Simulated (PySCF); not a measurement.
Gas-phase reaction: 3 InH3 + C3H8 = 3 InCH3 + 4 H2

Energies from PySCF (xtb for GFN2), thermal terms from the rigid-rotor harmonic-oscillator model, ideal gas at 1 bar. † marks an energy on the PBE0/def2-TZVP geometry and frequencies; other levels use their own. MP2 freezes the core. All species are closed-shell singlets. In: scalar-relativistic def2 core potential, no spin-orbit coupling. InH3, InCH3: computed as isolated molecules; such fragments, hydroxides, amides, oligomers or adducts are transient or little studied in the gas. MP2 isn't extrapolated to the basis-set limit.

M06-2X/def2-TZVP† gives ΔH°(298 K) = -44 kJ.

What do GFN2-xTB, MP2/def2-TZVPP†, HF/def2-TZVP† give?

GFN2-xTB: 70 kJ; MP2/def2-TZVPP†: -50 kJ; HF/def2-TZVP†: 53 kJ. For scale, ΔH°(298 K) is -44 kJ at this level, 33 kJ at ωB97M-V/def2-TZVP†, and runs from -107 to 99 kJ over the 18 levels computed.
